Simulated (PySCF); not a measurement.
Gas-phase reaction: GeF4 + 3 HF ⇌ GeH3F + 6 F

Computed with PySCF and rigid-rotor harmonic-oscillator thermochemistry at 1 bar. † marks an energy on the PBE0/def2-TZVP geometry and frequencies. Open shells (unrestricted): F (multiplicity 2); the rest are closed-shell singlets. Spin-orbit splitting is ignored; it lowers the true energy and changes the entropy of F. B3LYP is the form with VWN-RPA correlation. Ge: all electrons, no relativistic terms.

PBE/def2-TZVP† gives ΔH°(298 K) = 2295 kJ.

Question: What do PBE0/def2-QZVP†, PBE0/def2-SVP†, B3LYP/def2-TZVP† give?

Answer: PBE0/def2-QZVP†: 2195 kJ; PBE0/def2-SVP†: 2108 kJ; B3LYP/def2-TZVP†: 2165 kJ. For scale, ΔH°(298 K) is 2295 kJ at this level, 2209 kJ at ωB97M-V/def2-TZVP†, and runs from 1321 to 2681 kJ over the 20 levels computed.
